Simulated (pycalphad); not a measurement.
An equivalent pycalphad script:

```python
from pycalphad import Database, equilibrium, calculate, variables as v
import numpy as np
db = Database('COST507.tdb')
comps = ['AL', 'TA', 'VA']
phases = ['AL3M_D022', 'AL3TA2_H', 'AL3TA2_L', 'BCC_A2', 'FCC_A1', 'LIQUID', 'SIGMA']
eq = equilibrium(db, comps, phases, {v.X('TA'): 0.837, v.T: np.arange(3050, 499, -75), v.P: 101325, v.N: 1}, output=['HM', 'SM'])
```

All values are pycalphad results on the COST 507 light-alloy database (1999) (1 atm), not direct measurements. No gas phase is included, though pure Al would boil below 2777 °C. The data set is of 1999 and partly superseded. Amounts are mole fractions of atoms. Diffusion is slow at the low end, where real alloys seldom reach equilibrium.

Results at three of the temperatures:

```
T = 2975.00 K, P = 101325 Pa, N = 1 mol of atoms
G = -246115 J/mol, H = 99963 J/mol, S = 116.33 J/(mol K)  (SER reference)
chemical potentials (J/mol): Al -287652, Ta -238026
phase             fraction      x(Al)      x(Ta)
LIQUID              1.0000     0.1630     0.8370
```

```
T = 2525.00 K, P = 101325 Pa, N = 1 mol of atoms
G = -196924 J/mol, H = 65435 J/mol, S = 103.90 J/(mol K)  (SER reference)
chemical potentials (J/mol): Al -223621, Ta -191725
phase             fraction      x(Al)      x(Ta)
BCC_A2              0.5884     0.0654     0.9346
LIQUID              0.4116     0.3026     0.6974
```

```
T = 1775.00 K, P = 101325 Pa, N = 1 mol of atoms
G = -125763 J/mol, H = 29390 J/mol, S = 87.41 J/(mol K)  (SER reference)
chemical potentials (J/mol): Al -158168, Ta -119453
phase             fraction      x(Al)      x(Ta)
BCC_A2              0.5206     0.0631     0.9369
SIGMA               0.4794     0.2715     0.7285
```

Changes of the phase set, refined by bisection:

| T (°C) | phases above | phases below |
|---|---|---|
| 2699.4 | LIQUID | BCC_A2 + LIQUID |
| 1997.3 | BCC_A2 + LIQUID | BCC_A2 + SIGMA |

Database names, with the compositions (at.%) that they take in these runs: SIGMA: Ta 72 Al 27. BCC_A2 is bcc.
